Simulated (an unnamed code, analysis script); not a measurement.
# Stoner picture of CaMn2P2, part 2 of 2

Is CaMn2P2 magnetic, nearly magnetic or plainly paramagnetic? E(M) and M(B) tell.

unnamed code; PBEsol, PAW set soft_1 (files made for PBE).

So far. Step 4 (The non-magnetic reference): The free collinear run lies 345 meV below it. Step 6 (Total moment fixed at 0.541 μB): The energy is -15.6 meV from the state without spin, and the largest site carries 0.292 μB.

### 7. Total moment fixed at 1.083 μB

Level of this step: unnamed-code DFT, collinear, total moment fixed by two Fermi levels; PBEsol, PAW set soft_1; PAW set soft_1 (unnamed code).

Contents of input.yaml:

```yaml
crystal:
  lattice:
    - [3.7945547274, 0.0, 0.0]
    - [-1.8972773637, 3.28618079, 0.0]
    - [0.0, 0.0, 6.781744]
  atoms:
    - { symbol: Ca, position: [0.0, 0.0, 0.0] }
    - { symbol: Mn, position: [0.33333333, 0.66666667, 0.61665], spin: 0.5415 }
    - { symbol: Mn, position: [0.66666667, 0.33333333, 0.38335], spin: 0.5415 }
    - { symbol: P, position: [0.66666667, 0.33333333, 0.718005] }
    - { symbol: P, position: [0.33333333, 0.66666667, 0.281995] }
magnetization:
  spin_polarized: true
  initial_magnetization: 1.083
  spin_locking: { lock_magnetization: hard }
kpoints:
  mp_grid: { grid: [12, 12, 6] }
hamiltonian:
  xc: pbesol
  pseudopotentials: { kind: paw, paw: { folder: soft_1 }, xc_functional: pbe }
scf:
  occupations: { method: fermi_dirac, width: 0.05 }
  max_iter: 120
  convergence: { dr2_threshold: 1.0e-08 }
  lower_state_search: "off"
basis:
  ecutwfc: 420.0
```

Command:

```console
$ dft run input.yaml --threads 1 --pin off --max-ram 2560MiB --backend cpu --events-out ev --progress --plain --runs-dir out
```

Numbers of over 12 decimals in the logs are rounded to 6 here.

Output:

```text
[...]
Crystal: 5 atoms, lattice volume = 84.566 Å³
Basis set: ecut = 420 eV, 1643 PW (Γ)
Bands: 31, of which v1, the nominal top of the filled ones, is band 25 counted from 1 (24 counted from 0)
Symmetry: 12 space group operations
[...]
k-points: 100 of 864
[...]
Starting moments: Σ|m| = 1.083 μB on 2 of 5 sites
[...]
Per-site moments (μB) at R_I (Å): [(-0.020780, 1.199580), (0.577950, 0.936187122057), (0.577950, 0.936187), (-0.033755, 0.936187), (-0.033755, 0.936187122057)]
Free energy (F): -11014.569415 eV
[...]
Internal energy: -11014.515074 eV  (E = F + TS)
E sigma→0 (E₀):  -11014.542244 eV
Entropy (-TS):   -0.054341 eV (-10.868 meV/atom)
Fermi energy:    10.801459 (↑ 10.703156, ↓ 10.899762) eV
[...]
[key lines of the parts left out:]
SCF converged after 13 iterations
Magnetization: 1.0830 μB (25.5415 up, 24.4585 down)
```

Wall time 95 s (1 thread of Intel Xeon at 2.50GHz (Skylake/Cascade Lake), shared host); peak memory 0.6 GiB.

The energy is -58.1 meV from the state without spin, and the largest site carries 0.578 μB.

### 8. Total moment fixed at 2.706 μB

input.yaml, the sections that differ from step 7:

```yaml
crystal:
  lattice:
    - [3.7945547274, 0.0, 0.0]
    - [-1.8972773637, 3.28618079, 0.0]
    - [0.0, 0.0, 6.781744]
  atoms:
    - { symbol: Ca, position: [0.0, 0.0, 0.0] }
    - { symbol: Mn, position: [0.33333333, 0.66666667, 0.61665], spin: 1.353 }
    - { symbol: Mn, position: [0.66666667, 0.33333333, 0.38335], spin: 1.353 }
    - { symbol: P, position: [0.66666667, 0.33333333, 0.718005] }
    - { symbol: P, position: [0.33333333, 0.66666667, 0.281995] }
magnetization:
  spin_polarized: true
  initial_magnetization: 2.706
  spin_locking: { lock_magnetization: hard }
# kpoints, hamiltonian, scf, basis: as in step 7
```

Output:

```text
[...]
Crystal: 5 atoms, lattice volume = 84.566 Å³
Basis set: ecut = 420 eV, 1643 PW (Γ)
Bands: 32, of which v1, the nominal top of the filled ones, is band 25 counted from 1 (24 counted from 0)
Symmetry: 12 space group operations
[...]
k-points: 100 of 864
[...]
Starting moments: Σ|m| = 2.706 μB on 2 of 5 sites
[...]
Per-site moments (μB) at R_I (Å): [(-0.023529, 1.199580), (1.369924, 0.936187122057), (1.369924, 0.936187), (-0.069623, 0.936187), (-0.069623, 0.936187122057)]
Free energy (F): -11014.778875 eV
[...]
Internal energy: -11014.743965 eV  (E = F + TS)
E sigma→0 (E₀):  -11014.761420 eV
Entropy (-TS):   -0.034911 eV (-6.982 meV/atom)
Fermi energy:    10.899594 (↑ 10.769976, ↓ 11.029212) eV
[...]
[key lines of the parts left out:]
SCF converged after 13 iterations
Magnetization: 2.7060 μB (26.3530 up, 23.6470 down)
```

Elapsed: 94 s, on 1 thread; peak memory 0.6 GiB.

The energy is -268 meV from the state without spin, and the largest site carries 1.37 μB.

### 9. Total moment fixed at 4.872 μB

input.yaml, the sections that differ from step 8:

```yaml
crystal:
  lattice:
    - [3.7945547274, 0.0, 0.0]
    - [-1.8972773637, 3.28618079, 0.0]
    - [0.0, 0.0, 6.781744]
  atoms:
    - { symbol: Ca, position: [0.0, 0.0, 0.0] }
    - { symbol: Mn, position: [0.33333333, 0.66666667, 0.61665], spin: 2.436 }
    - { symbol: Mn, position: [0.66666667, 0.33333333, 0.38335], spin: 2.436 }
    - { symbol: P, position: [0.66666667, 0.33333333, 0.718005] }
    - { symbol: P, position: [0.33333333, 0.66666667, 0.281995] }
magnetization:
  spin_polarized: true
  initial_magnetization: 4.872
  spin_locking: { lock_magnetization: hard }
# kpoints, hamiltonian, scf, basis: as in step 8
```

Output:

```text
[...]
Crystal: 5 atoms, lattice volume = 84.566 Å³
Basis set: ecut = 420 eV, 1643 PW (Γ)
Bands: 33, of which v1, the nominal top of the filled ones, is band 25 counted from 1 (24 counted from 0)
Symmetry: 12 space group operations
[...]
k-points: 100 of 864
[...]
Starting moments: Σ|m| = 4.872 μB on 2 of 5 sites
[...]
Per-site moments (μB) at R_I (Å): [(0.034069, 1.199580), (2.191760, 0.936187122057), (2.191760, 0.936187), (-0.061610, 0.936187), (-0.061610, 0.936187122057)]
Free energy (F): -11014.746160 eV
[...]
Internal energy: -11014.719310 eV  (E = F + TS)
E sigma→0 (E₀):  -11014.732735 eV
Entropy (-TS):   -0.026850 eV (-5.370 meV/atom)
Fermi energy:    10.908970 (↑ 11.114346, ↓ 10.703594) eV
[...]
[key lines of the parts left out:]
SCF converged after 13 iterations
Magnetization: 4.8720 μB (27.4360 up, 22.5640 down)
```

Elapsed: 1.7 min, on 1 thread; peak memory 0.61 GiB.

The energy is -235 meV from the state without spin, and the largest site carries 2.19 μB.

5 more runs differ from these in the same keys alone and are tabled below.

### 10. No field, tight threshold

A field gives a second route to the same curve. A thousand tesla shift each spin by 58 meV, and the threshold is tightened so that small induced moments are resolved.

input.yaml, the sections that differ from step 9:

```yaml
crystal:
  lattice:
    - [3.7945547274, 0.0, 0.0]
    - [-1.8972773637, 3.28618079, 0.0]
    - [0.0, 0.0, 6.781744]
  atoms:
    - { symbol: Ca, position: [0.0, 0.0, 0.0] }
    - { symbol: Mn, position: [0.33333333, 0.66666667, 0.61665], spin: 1.8 }
    - { symbol: Mn, position: [0.66666667, 0.33333333, 0.38335], spin: 1.8 }
    - { symbol: P, position: [0.66666667, 0.33333333, 0.718005] }
    - { symbol: P, position: [0.33333333, 0.66666667, 0.281995] }
magnetization:
  spin_polarized: true
scf:
  occupations: { method: fermi_dirac, width: 0.05 }
  max_iter: 120
  convergence: { dr2_threshold: 1.0e-10 }
  lower_state_search: "off"
# kpoints, hamiltonian, basis: as in step 9
```

Output:

```text
[...]
Crystal: 5 atoms, lattice volume = 84.566 Å³
Basis set: ecut = 420 eV, 1643 PW (Γ)
Bands: 33, of which v1, the nominal top of the filled ones, is band 25 counted from 1 (24 counted from 0)
Symmetry: 12 space group operations
[...]
k-points: 100 of 864
[...]
Starting moments: Σ|m| = 3.6 μB on 2 of 5 sites
[...]
Absolute magnetization: 4.2483 μB (∫|ρ↑−ρ↓|, with the PAW one-centre terms)
[...]
Per-site moments (μB) at R_I (Å): [(-0.00504184, 1.199580), (1.804757, 0.936187122057), (1.804757, 0.936187), (-0.074225, 0.936187), (-0.074225, 0.936187122057)]
Free energy (F): -11014.856122 eV
[...]
Internal energy: -11014.828834 eV  (E = F + TS)
E sigma→0 (E₀):  -11014.842478 eV
Entropy (-TS):   -0.027287 eV (-5.457 meV/atom)
Fermi energy:    10.886732 eV
[...]
[key lines of the parts left out:]
SCF converged after 17 iterations
Magnetization: 3.7473 μB (26.8737 up, 23.1263 down)
```

Wall time 2 min (1 thread); peak memory 0.61 GiB.

The net moment is 3.75 μB a cell.

### 11. Field of 1500 T

Edit input.yaml of step 10 so:

```diff
@@ -13,2 +13,3 @@
   spin_polarized: true
+  magnetic_field: 1500.0
 kpoints:
```

Output:

```text
[...]
Crystal: 5 atoms, lattice volume = 84.566 Å³
Basis set: ecut = 420 eV, 1643 PW (Γ)
Bands: 33, of which v1, the nominal top of the filled ones, is band 25 counted from 1 (24 counted from 0)
Symmetry: 12 space group operations
[...]
k-points: 100 of 864
[...]
Starting moments: Σ|m| = 3.6 μB on 2 of 5 sites
[...]
Absolute magnetization: 4.6957 μB (∫|ρ↑−ρ↓|, with the PAW one-centre terms)
[...]
Per-site moments (μB) at R_I (Å): [(0.012552, 1.199580), (1.989601, 0.936187122057), (1.989601, 0.936187), (-0.070635, 0.936187), (-0.070635, 0.936187122057)]
Free energy (F): -11015.204296 eV
[...]
Internal energy: -11015.177333 eV  (E = F + TS)
E sigma→0 (E₀):  -11015.190814 eV
Entropy (-TS):   -0.026963 eV (-5.393 meV/atom)
Fermi energy:    10.883472 eV
[...]
[key lines of the parts left out:]
SCF converged after 17 iterations
Magnetization: 4.2651 μB (27.1326 up, 22.8674 down)
```

It took 1.7 min on 1 thread; peak memory 0.61 GiB.

The net moment is 4.26 μB a cell.

2 more runs differ from these in the same keys alone and are tabled below.

### 12. A run with settings changed

A test of how the program answers to a changed input.

Contents of input.yaml:

```yaml
crystal:
  lattice:
    - [3.7945547274, 0.0, 0.0]
    - [-1.8972773637, 3.28618079, 0.0]
    - [0.0, 0.0, 6.781744]
  atoms:
    - { symbol: Ca, position: [0.0, 0.0, 0.0] }
    - { symbol: Mn, position: [0.33333333, 0.66666667, 0.61665], spin: 1.353 }
    - { symbol: Mn, position: [0.66666667, 0.33333333, 0.38335], spin: 1.353 }
    - { symbol: P, position: [0.66666667, 0.33333333, 0.718005] }
    - { symbol: P, position: [0.33333333, 0.66666667, 0.281995] }
magnetization:
  spin_polarized: true
  initial_magnetization: 2.706
  spin_locking: { lock_magnetization: hard }
  magnetic_field: [0, 0, 300]
kpoints:
  mp_grid: { grid: [12, 12, 6] }
hamiltonian:
  xc: pbesol
  pseudopotentials: { kind: paw, paw: { folder: soft_1 }, xc_functional: pbe }
scf:
  occupations: { method: fermi_dirac, width: 0.05 }
  max_iter: 50
  convergence: { dr2_threshold: 1.0e-08 }
  lower_state_search: "off"
basis:
  ecutwfc: 420.0
```

Command:

```console
$ dft run input.yaml --threads 2 --pin off --max-ram 5120MiB --backend cpu --events-out ev --progress --plain --runs-dir out
```

Output:

```text
Error: inconsistent input (magnetization.magnetic_field, magnetization.spin_polarized): is a list, and a spin_polarized run has one axis for its moments and the field — type the one component along it in T, or set noncollinear: true in place of spin_polarized: true
```

Elapsed: 0.19 s, on 2 threads; peak memory 0.038 GiB.

The run ended with an error.

The program's message: “Error: inconsistent input (magnetization.magnetic_field, magnetization.spin_polarized): is a list, and a spin_polarized run has one axis for its moments and the field — type the one component along it …”

The change that led to it: magnetization = {"magnetic_field": [0, 0, 300]}.

### 13. E(M) and M(B)

The energy less the state without spin by total moment:

| total moment (μB/cell) | energy less the state without spin (meV/cell) |
| --- | --- |
| 0.00 | 0 |
| 0.54 | -15.6 |
| 1.08 | -58.1 |
| 1.62 | -119 |
| 2.17 | -192 |
| 2.71 | -268 |
| 3.25 | -325 |
| 3.79 | -345 |
| 4.33 | -317 |
| 4.87 | -235 |

The field that holds a moment is half the difference of the two Fermi levels over μB.

The field that holds the moment by total moment:

| total moment (μB/cell) | field that holds the moment (T) |
| --- | --- |
| 0.54 | -966 |
| 1.08 | -1698 |
| 1.62 | -2173 |
| 2.17 | -2450 |
| 2.71 | -2239 |
| 3.25 | -1309 |
| 3.79 | 121 |
| 4.33 | 1707 |
| 4.87 | 3548 |

Site moments:

| total (μB) | Ca no. 1 (μB) | Mn no. 2 (μB) | Mn no. 3 (μB) | P no. 4 (μB) | P no. 5 (μB) |
| --- | --- | --- | --- | --- | --- |
| 0.541 | -0.0114 | 0.2915 | 0.2915 | -0.0173 | -0.0173 |
| 1.083 | -0.0208 | 0.5779 | 0.5779 | -0.0338 | -0.0338 |
| 1.624 | -0.0264 | 0.8553 | 0.8553 | -0.0489 | -0.0489 |
| 2.165 | -0.0272 | 1.12 | 1.12 | -0.0611 | -0.0611 |
| 2.706 | -0.0235 | 1.37 | 1.37 | -0.0696 | -0.0696 |
| 3.248 | -0.0171 | 1.607 | 1.607 | -0.074 | -0.074 |
| 3.789 | -0.0037 | 1.82 | 1.82 | -0.0741 | -0.0741 |
| 4.33 | 0.0148 | 2.012 | 2.012 | -0.0699 | -0.0699 |
| 4.872 | 0.0341 | 2.192 | 2.192 | -0.0616 | -0.0616 |

Table of total moment by field:

| field (T) | total moment (μB/cell) |
| --- | --- |
| 0 | 3.75 |
| 300 | 3.85 |
| 600 | 3.96 |
| 1500 | 4.27 |

A Landau fit E = a2 M² + a4 M⁴ + a6 M⁶ (meV, μB) and the Stoner form E ≈ M² (1/2N − I/4), with the slope taken at the first fixed moment:

Numbers from this step:

| Item | Value |
| --- | --- |
| density of states at the Fermi level, no spin | 7.750 states/eV/cell, both spins, broadened by the smearing |
| Landau coefficients a2, a4, a6 | -51.23, 2.136, -0.01657 meV/μB², meV/μB^4, meV/μB^6 |
| r.m.s. miss of the Landau fit | 1.497 meV |
| Stoner parameter I | 0.4648 eV, of the cell |
| I·N/2 | 1.801 I N / 2 from the slope at the first moment; over 1: unstable to a moment |

### 14. Outcome

| Item | Value |
| --- | --- |
| state of the free run | ferromagnetic |
| net moment of the free run | 3.75 μB |
| energy of the free run from the state without spin | -345 meV a cell |
| lowest of the fixed moments tried | M = 3.789 μB, -345 meV |
| dM/dB between 0 and 300 T | 0.347 μB a cell per 1000 T |

In words: At this level the system is magnetic: the free run keeps 1.80 μB on the largest site. No other order was typed. Among the fixed moments, E(M) falls 345 meV below the state without spin and is lowest near 3.789 μB on this grid. I·N/2 = 1.8 is over 1, so the state without spin is unstable to a uniform moment. The field acts on spins alone. The 13 fixed-moment and field runs took 22 min of wall time, added up. Energies are free energies at a smearing of 0.05 eV, and with partly filled levels differences shift, at times strongly, as the smearing goes to zero. In doubt: the program's search for lower states was switched off, so a lower magnetic state than those reached may exist.

[Logs and program files are shortened in this print: banners, set-up blocks, solver, clock and traceback lines can be left out without a mark of their own.]

[Logs are printed without paths, hosts, clocks, repeated set-up lines and the standing remarks that a program may print on its own settings, such as how far it seeks lower states.]

[Hosts, paths, dates, database ids (printed as entryN), source tags and the programs' standing remarks are cut or masked in the printed files.]
